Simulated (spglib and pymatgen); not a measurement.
```cif
data_Ca4Cr4F16
_chemical_formula_sum 'Ca4 Cr4 F16'
_space_group_name_H-M_alt 'I4/mcm'
_space_group_IT_number 140
_space_group_name_Hall '-I 4 2c'
_cell_length_a 5.42835
_cell_length_b 5.42835
_cell_length_c 10.58445
_cell_angle_alpha 90.000
_cell_angle_beta 90.000
_cell_angle_gamma 90.000
loop_
_atom_site_label
_atom_site_type_symbol
_atom_site_symmetry_multiplicity
_atom_site_Wyckoff_symbol
_atom_site_fract_x
_atom_site_fract_y
_atom_site_fract_z
_atom_site_occupancy
Ca1 Ca 4 a 0.00000 0.00000 0.25000 1
Cr1 Cr 4 d 0.00000 0.50000 0.00000 1
F1 F 16 l 0.18396 0.31604 0.13019 1
```

Q: Decompose the zone-centre vibrations into irreducible representations and say which are IR or Raman active.

A: Point group 4/mmm, 12 atoms in the primitive cell, 36 modes. Γ = 2A1g + 2A2g + B1g + 2B2g + 4Eg + A1u + 4A2u + 3B1u + B2u + 6Eu. Acoustic: A2u + Eu. IR active: 3A2u + 5Eu. Raman active: 2A1g + B1g + 2B2g + 4Eg. Silent: 2A2g + A1u + 3B1u + B2u. (Labels as in phonopy's character tables, standard setting.)

Coordinates from mp-1388114 of the Materials Project (computed, not measured). Analysis: spglib and pymatgen, 0.01 Å.
